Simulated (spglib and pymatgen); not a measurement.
The cell below is in an arbitrary setting: basis, origin, orientation and order of atoms are not standard.

```xyz
28
Lattice="5.8375 7.3633 8.7631 12.6640 6.0814 5.2928 -1.6766 9.3764 -6.7618" Properties=species:S:1:pos:R:3 pbc="T T T"
Cs     8.9048    12.8392     3.6259
Cs     4.4674    10.9217     4.2915
Cs     5.1209     7.2670     6.9271
Cs     8.2513    16.4939     0.9903
Cs     3.9025     9.5488     0.3036
Cs     3.2490    13.2035    -2.3320
Cs    12.7826    10.0580     8.8975
Cs    12.1291    13.7127     6.2619
Ge     7.6033     6.7870     1.7131
Ge     1.3527     3.7310    -0.9746
Ge     1.1797     9.3762    -3.1934
Ge     7.5930    12.4016    -0.5883
Te     9.4955    16.7152     4.9215
Te    11.5384     9.8367     4.9664
Te     7.8983     9.7253     5.7145
Te     7.5397     9.4541     1.9595
Te    -0.3993    10.1320    -5.2217
Te    10.0069    13.1843    -0.1015
Te     2.9316     2.9752     1.0537
Te    13.4942    17.0978     7.9283
Te    15.3104    13.3581     8.9141
Te     5.1894     6.0042     1.2263
Te     0.1770     6.9093    -2.8977
Te     2.3554     6.1979    -1.2703
Te    13.1355    16.8266     4.1733
Te     8.1160     6.2314     4.2835
Te    12.9179    20.3205     5.6043
Te     5.7234    13.1938     0.9737
```

Q: Find the space group, the conventional cell and the occupied Wyckoff positions.

A: Orthorhombic, point group mmm, Pearson symbol oP28; the primitive cell holds 28 atoms. Sites, in one of the equivalent choices of origin:

Space group Pnma (No. 62); a = 12.849 Å, b = 11.681 Å, c = 7.764 Å, α = 90.00°, β = 90.00°, γ = 90.00°

```csv
atom,site,symmetry,x,y,z
Cs,8d,1,0.1464,0.0551,0.9026
Ge,4c,.m.,0.4361,0.2500,0.0060
Te,4c,.m.,0.2899,0.2500,0.2346
Te,8d,1,0.0658,0.0781,0.4159
Te,4c,.m.,0.1161,0.7500,0.1875
```

Structure: Materials Project mp-662549, relaxed with DFT. Analysis: spglib and pymatgen, 0.01 Å.
